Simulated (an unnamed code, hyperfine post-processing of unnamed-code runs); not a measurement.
# Reading the 7Li spectrum of Na3LiMnBPO7

Calculated values: DFT, PBEsol+U, plane-wave PAW, default files (PAW set soft_2), collinear spin, scalar-relativistic (unnamed code), contact and point-dipole shifts scaled to 320 K with Θ = 0 K (a pure Curie law); spin-only moments, above the ordering temperature.

```
Mn P Na O B Li
1.0
     5.27072    0.00000    0.00000
     0.00000    6.83866    0.00000
    -0.57453    0.00000    9.61509
Mn P Na O B Li
2 2 6 14 2 2
Direct
  0.30121 0.25000 0.32123
  0.69879 0.75000 0.67877
  0.31816 0.75000 0.42316
  0.68184 0.25000 0.57684
  0.25104 0.75000 0.06352
  0.79091 0.01261 0.21756
  0.79091 0.48739 0.21756
  0.20909 0.51261 0.78244
  0.20909 0.98739 0.78244
  0.74896 0.25000 0.93648
  0.72396 0.75000 0.08182
  0.05633 0.25000 0.13273
  0.50375 0.25000 0.14376
  0.21880 0.93447 0.34168
  0.21880 0.56553 0.34168
  0.81589 0.25000 0.43498
  0.61028 0.75000 0.45006
  0.38972 0.25000 0.54994
  0.18411 0.75000 0.56502
  0.78120 0.43447 0.65832
  0.78120 0.06553 0.65832
  0.49625 0.75000 0.85624
  0.94367 0.75000 0.86727
  0.27604 0.25000 0.91818
  0.27682 0.25000 0.05959
  0.72318 0.75000 0.94041
  0.00000 0.50000 0.50000
  0.00000 0.00000 0.50000
```

7Li MAS at 4.7 T (77.8 MHz), 62.5 kHz, 320 K; contact and dipolar shift alone, no orbital or quadrupolar part; lines under 1.5 % of the strongest are left out. Lines of the NMR spectrum (strongest = 100):

```tsv
position (ppm)	intensity
-3313.9	1.5
-2510.3	8.0
-1706.7	35
-903.1	100
-99.5	59
704.0	39
1507.6	43
2311.2	17
3114.8	5.2
```

Q: Find the isotropic shifts among the lines and assign them to the Li sites.

Sidebands are spaced by 804 ppm (the spinning rate over the resonance of 77.8 MHz). An isotropic line need not be the tallest: it is the area-weighted centre of its own family of sidebands, and the one that stays put when the rate is changed. Isotropic shifts: -100 ppm for atom 27 and the 1 atom equivalent to it (4 Mn through links of 72° (2), 89° (2) and 123° (2)), reduced anisotropy 2841 ppm.

Measured cost of this study's runs, whether or not they are used above (unnamed code, Na3LiMnBPO7, 28 atoms), all on 8 threads of AMD EPYC 9R45 (Zen 5), shared host:

| run | level | k-mesh | cutoff | runs | wall time |
| --- | --- | --- | --- | --- | --- |
| relaxation of atoms and fields at the nuclei | PBEsol+U, spin-polarised | 4×3×2 | 420 eV | 1 | 13 s |
| SCF and fields at the nuclei | PBEsol+U, spin-polarised | 4×4×3 | 420 eV | 3 | 9.8 to 14 s each |
| SCF and fields at the nuclei | r2SCAN+U, spin-polarised | 4×4×3 | 500 eV | 1 | 20 s |
| SCF and fields at the nuclei (altered settings) | PBEsol+U, spin-polarised | 4×4×3 | 800 eV | 1 | 18 s |

[Logs are printed without paths, hosts, clocks, repeated set-up lines and the standing remarks that a program may print on its own settings, such as how far it seeks lower states.]

[Hosts, paths, dates, database ids (printed as entryN), source tags and the programs' standing remarks are cut or masked in the printed files.]
